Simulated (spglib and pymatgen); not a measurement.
Simulated powder pattern, Cu Kα, λ = 1.54184 Å (kinematic, ideal powder, no thermal factors, no anomalous dispersion; the 14 strongest lines at most, above 1 %, up to 2θ = 90°):

```json
[
 {"2θ (°)": "10.69", "I/Imax (%)": "100"},
 {"2θ (°)": "19.71", "I/Imax (%)": "34"},
 {"2θ (°)": "20.86", "I/Imax (%)": "28"},
 {"2θ (°)": "21.47", "I/Imax (%)": "12"},
 {"2θ (°)": "22.11", "I/Imax (%)": "51"},
 {"2θ (°)": "24.17", "I/Imax (%)": "26"},
 {"2θ (°)": "28.74", "I/Imax (%)": "43"},
 {"2θ (°)": "29.86", "I/Imax (%)": "28"},
 {"2θ (°)": "31.18", "I/Imax (%)": "8.7"},
 {"2θ (°)": "33.79", "I/Imax (%)": "14"},
 {"2θ (°)": "35.87", "I/Imax (%)": "24"},
 {"2θ (°)": "37.59", "I/Imax (%)": "9.3"},
 {"2θ (°)": "40.38", "I/Imax (%)": "10"},
 {"2θ (°)": "45.11", "I/Imax (%)": "10"}
]
```

Problem. Which structure gives this pattern?
(A) KTa2PO8, R3, hexagonal axes (No. 146), a = b = 13.3208 Å, c = 10.3884 Å, α = β = 90.00°, γ = 120.00°
(B) KTa(PO4)2, C2/m (No. 12), a = 8.5404 Å, b = 5.3061 Å, c = 8.2981 Å, α = γ = 90.00°, β = 94.07°
(C) Ta3Sb(PO4)6, R3, hexagonal axes (No. 146), a = b = 8.7167 Å, c = 22.2843 Å, α = β = 90.00°, γ = 120.00°
(D) TaSn(PO4)3, R3c, hexagonal axes (No. 161), a = b = 8.7511 Å, c = 22.6202 Å, α = β = 90.00°, γ = 120.00°

Solution. B, KTa(PO4)2, C2/m (No. 12), a = 8.5404 Å, b = 5.3061 Å, c = 8.2981 Å, α = γ = 90.00°, β = 94.07°

Other candidates: TaSn(PO4)3, DFT-relaxed, Materials Project mp-2714000; KTa2PO8, DFT-relaxed, Materials Project mp-773066; Ta3Sb(PO4)6, DFT-relaxed, Materials Project mp-1218132.

The structure is the DFT-relaxed one (GGA, GGA+U or r2SCAN) of Materials Project entry mp-1211285. (spglib and pymatgen; tolerance 0.01 Å.)
